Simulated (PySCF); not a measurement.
Gas-phase reaction: GeCl2 + 2 GeH3 = GeH2Cl2 + 2 GeH2

Computed with PySCF and rigid-rotor harmonic-oscillator thermochemistry at 1 bar. † marks an energy on the PBE0/def2-TZVP geometry and frequencies; other levels use their own. MP2 and CCSD(T) freeze the core. Open shells (unrestricted): GeH3 (multiplicity 2); the rest are closed-shell singlets. Ge: all electrons, no relativistic terms. GeH3, GeH2: computed as isolated molecules; such fragments, hydroxides, amides, oligomers or adducts are transient or little studied in the gas. MP2 isn't extrapolated to the basis-set limit. CCSD(T) isn't extrapolated to the basis-set limit.

```
level              ΔH°(298 K), kJ
-----------------  --------------
CCSD(T)/def2-SVP†              14
MP2/def2-SVP†                  30
PBE/def2-SVP                   41
PBE0/def2-SVP†                [?]
PBE0/def2-TZVP                 35
r2SCAN/def2-TZVP†             [?]
LDA/def2-TZVP†                [?]
```

Task: Fill in the missing entries.

Result: 
- PBE0/def2-SVP†, ΔH°(298 K), kJ: 37
- r2SCAN/def2-TZVP†, ΔH°(298 K), kJ: 56
- LDA/def2-TZVP†, ΔH°(298 K), kJ: 38
